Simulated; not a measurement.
Input and output of a self-consistent single point for Y (P-1, 2 atoms in the cell) (unnamed code).

Level of theory: PBE (plane waves, PAW; the unnamed code).

The change in words: atoms moved at random. Reference geometry:
```
CELL_PARAMETERS angstrom
      1.82500    -3.16099     0.00000
      1.82500     3.16099     0.00000
      0.00000     0.00000     5.73000
ATOMIC_POSITIONS crystal
  Y  0.33333 0.66667 0.25000
  Y  0.66667 0.33333 0.75000
```

Reference input (self-consistent single point, DFT, PBE, plane waves, default PAW files): basis.ecutwfc = 30.9 Ry; kpoints.mp_grid.grid = 10 10 6; hamiltonian.xc = pbe; hamiltonian.pseudopotentials = {kind: paw} (the program's default PAW files); scf.occupations.method = fermi_dirac; scf.occupations.width = 0.0073 Ry. This run's input differs from it in these lines:

Input for the unnamed code:
```diff
@@ -6,4 +6,4 @@
   atoms:
-    - { symbol: Y, position: [0.333333, 0.666667, 0.250000] }
-    - { symbol: Y, position: [0.666667, 0.333333, 0.750000] }
+    - { symbol: Y, position: [0.343227, 0.674586, 0.243948] }
+    - { symbol: Y, position: [0.656773, 0.325414, 0.756052] }
 basis:
```

The program printed (abridged):

```
SCF iter   1: F=—  HF=-7697.387334 eV  |F-HF|=—  |Δ(HF+E_count)|=         —  Δρ=1.66e-3  dr2=1.36e-3  ethr=1.77e-3  ⟨swp⟩=4.3  Hψ=19836  notcnv=0
all-band conjugate gradients solve this SCF's bands
preconditioner: auto → Kerker (q_TF=auto, 2.271 Å⁻¹)
SCF iter   2: F=—  HF=-7697.387854 eV  |F-HF|=—  |Δ(HF+E_count)|=   5.20e-4  Δρ=1.07e-3  dr2=5.78e-4  ethr=6.19e-6  ⟨swp⟩=2.2  Hψ=10347  notcnv=0
SCF iter   3: F=—  HF=-7697.388241 eV  |F-HF|=—  |Δ(HF+E_count)|=   3.86e-4  Δρ=2.43e-4  dr2=5.03e-5  ethr=2.63e-6  ⟨swp⟩=2.2  Hψ=5943  notcnv=0
SCF iter   4: F=—  HF=-7697.388228 eV  |F-HF|=—  |Δ(HF+E_count)|=   1.27e-5  Δρ=1.36e-4  dr2=9.59e-6  ethr=2.29e-7  ⟨swp⟩=2.5  Hψ=6942  notcnv=0
iter 5 did not close the SCF: its close was put off for the readings that it lacked (scf_convergence_deferred on its scf_iter line)
SCF iter   5: F=-7697.388228 eV  HF=-7697.388228 eV  |F-HF|=5.45e-8  |Δ(HF+E_count)|=   4.80e-7  Δρ=1.27e-5  dr2=6.94e-8  ethr=4.36e-8  ⟨swp⟩=2.3  Hψ=7746  notcnv=0
SCF iter   6: F=-7697.388228 eV  HF=-7697.388228 eV  |F-HF|=7.05e-9  |Δ(HF+E_count)|=   6.78e-8  Δρ=4.40e-6  dr2=1.13e-8  ethr=3.15e-10  ⟨swp⟩=2.0  Hψ=17344  notcnv=0
SCF 1 converged in 6 iterations: F = -7697.388228 eV  dr2 = 1.13e-8
Free energy (F): -7697.388228 eV
Internal energy: -7697.267620 eV  (E = F + TS)
E sigma→0 (E₀):  -7697.327924 eV
Entropy (-TS):   -0.120608 eV (-60.304 meV/atom)
Fermi energy:    9.258179 eV
--- Forces (eV/Å), atoms counted from 1 ---
  atom   1  Y     -0.07671641     0.01285310     0.23498664
  atom   2  Y      0.07671641    -0.01285310    -0.23498664
--- Stress (GPa, compression-positive) ---
       -0.087080       0.229214      -0.060149
        0.229214       0.006689       0.010103
       -0.060149       0.010103      -0.235979
  P = ⅓ Tr σ = -0.1055 GPa (-1.055 kbar)
  The stress holds the Pulay correction. Without it, at fixed plane waves, as pw.x and ABINIT print it: P = -0.1092 GPa
```

The run converged in 6 iterations. Against the reference run the free energy rises by 5.4 meV/atom, the pressure moves little (-0.15 to -0.11 GPa) and the largest force goes from 0.000 to 0.248 eV/Å.

The starting cell has typed, rounded lattice constants, without a prior relaxation at this level. For this run, on top of that: atoms moved at random. The unnamed code's pressure includes its estimate of the finite-basis (Pulay) stress.
